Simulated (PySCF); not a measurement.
Gas-phase reaction: GeCl4 + GeF4 ⇌ 2 GeF2 + 2 Cl2

Computed with PySCF (xtb for GFN2) and rigid-rotor harmonic-oscillator thermochemistry at 1 bar. † marks an energy on the PBE0/def2-TZVP geometry and frequencies; other levels use their own. MP2 and CCSD(T) freeze the core. All species are closed-shell singlets. Ge: all electrons, no relativistic terms. MP2 isn't extrapolated to the basis-set limit; its ΔH°(298 K) is 778.5 kJ in def2-SVP and 750.5 kJ in def2-TZVPP. CCSD(T) isn't extrapolated to the basis-set limit; its ΔH°(298 K) is 714.7 kJ in def2-SVP and 702.2 kJ in def2-TZVPP. The harmonic model lacks anharmonicity and excited electronic states, which grow with temperature; levels with a mode under 35 cm⁻¹ are left out.

ΔH° and ΔS° at 298 K: CCSD(T)/def2-TZVPP† 702 kJ, 335 J/K; GFN2-xTB 201 kJ, 318 J/K; HF/def2-TZVP† 715 kJ, 335 J/K; MP2/def2-TZVPP† 751 kJ, 335 J/K; PBE/def2-SVP 630 kJ, 333 J/K.

**Question.** With the heat capacities included, give log10 K (1 bar) at 1000, 1200, 1400, 1600, 2000 K from CCSD(T)/def2-TZVPP†, GFN2-xTB, HF/def2-TZVP†, MP2/def2-TZVPP†, PBE/def2-SVP.

**Answer.** 
```
T (K)  CCSD(T)/def2-TZVPP†  GFN2-xTB  HF/def2-TZVP†  MP2/def2-TZVPP†  PBE/def2-SVP
-----  -------------------  --------  -------------  ---------------  ------------
1000                 -19.7       5.5          -20.3            -22.2         -16.0
1200                 -13.7       7.1          -14.3            -15.8         -10.7
1400                  -9.5       8.2          -10.0            -11.3          -6.9
1600                  -6.3       9.0           -6.7             -7.9          -4.1
2000                  -2.0      10.1           -2.3             -3.2          -0.2
```
